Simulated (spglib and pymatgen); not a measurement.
```cif
data_Ba4Si8
_chemical_formula_sum 'Ba4 Si8'
_space_group_name_H-M_alt 'P4332'
_space_group_IT_number 212
_space_group_name_Hall 'P 4acd 2ab 3'
_cell_length_a 6.76018
_cell_length_b 6.76018
_cell_length_c 6.76018
_cell_angle_alpha 90.000
_cell_angle_beta 90.000
_cell_angle_gamma 90.000
loop_
_atom_site_label
_atom_site_type_symbol
_atom_site_symmetry_multiplicity
_atom_site_Wyckoff_symbol
_atom_site_fract_x
_atom_site_fract_y
_atom_site_fract_z
_atom_site_occupancy
Ba1 Ba 4 a 0.12500 0.12500 0.12500 1
Si1 Si 8 c 0.41741 0.41741 0.41741 1
```

How many optical modes are there at Γ, of which symmetry, and which show in IR and Raman spectra?

Point group 432, 12 atoms in the primitive cell, 36 modes. Γ = A1 + 2A2 + 3E + 5T1 + 4T2. Acoustic: T1. IR active: 4T1. Raman active: A1 + 3E + 4T2. Silent: 2A2. (Labels as in phonopy's character tables, standard setting.)

Coordinates from mp-7275 of the Materials Project (computed, not measured). Analysis: spglib and pymatgen, 0.01 Å.
